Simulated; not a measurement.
One start relaxed at several levels (unnamed code in def2-TZVP; PBE unrestricted, r2SCAN unrestricted, B3LYP (VWN5) unrestricted, PBE0 unrestricted): Zn(Et)2, multiplicity 1.

```xyz
15

Zn    -0.1432    -0.0052     0.2696
C      1.6321    -0.8485     1.0387
C      1.6279    -2.3603     0.7369
H      1.5479    -0.6967     2.1327
H      2.4781    -0.3668     0.6901
H      1.7081    -2.5232    -0.3522
H      0.7752    -2.8839     1.1078
H      2.5485    -2.7966     1.2042
C     -1.7389     0.8823    -0.6101
C     -1.4852     2.2905    -1.1435
H     -2.5947     0.9853     0.1124
H     -2.1199     0.3085    -1.4811
H     -0.7062     2.2951    -1.8591
H     -1.1490     2.9696    -0.3002
H     -2.3806     2.7499    -1.5462
```
Charge 0, spin multiplicity 1.

Bonds are judged by distance (1.2 times the sum of covalent radii, 1.32 for bridging hydrogen, 1.5 where pieces are held stiffly; atoms across a flat four-ring of two O, N, S or halogen bridges, and doubly bridged s-block atoms, are not joined).

```
level                                                        first stationary point  lowering from it (kcal/mol)     final structure  point group  C–C bonds (Å)  C–Zn bonds (Å)   C–H bonds (Å)  lowest mode (cm⁻¹)  rough cost (core-s, shared machine)
------------  ---------------------------------------------------------------------  ---------------------------  ------------------  -----------  -------------  --------------  --------------  ------------------  -----------------------------------
PBE           very flat minimum (lowest mode 5i cm⁻¹; its symmetry is not resolved)                          0.0  same bonds, linear           C2          1.537           1.966  1.101 to 1.104                  5i                                  900
r2SCAN         very flat minimum (lowest mode 2 cm⁻¹; its symmetry is not resolved)                          0.0  same bonds, linear           C2          1.534           1.949  1.094 to 1.097                   2                                 2000
B3LYP (VWN5)  very flat minimum (lowest mode 3i cm⁻¹; its symmetry is not resolved)                          0.0  same bonds, linear           C2          1.537           1.977  1.093 to 1.095                  3i                                 2000
PBE0          very flat minimum (lowest mode 3i cm⁻¹; its symmetry is not resolved)                          0.0  same bonds, linear           C2     (withheld)      (withheld)      (withheld)                  3i                                 2000
```

Question: Estimate the withheld PBE0 entries.

Answer: 
- PBE0, C–C bonds (Å): 1.529
- PBE0, C–Zn bonds (Å): 1.960
- PBE0, C–H bonds (Å): 1.094 to 1.096

No other multiplicity that converged ends lower. At the end point <S²> = 0.00.
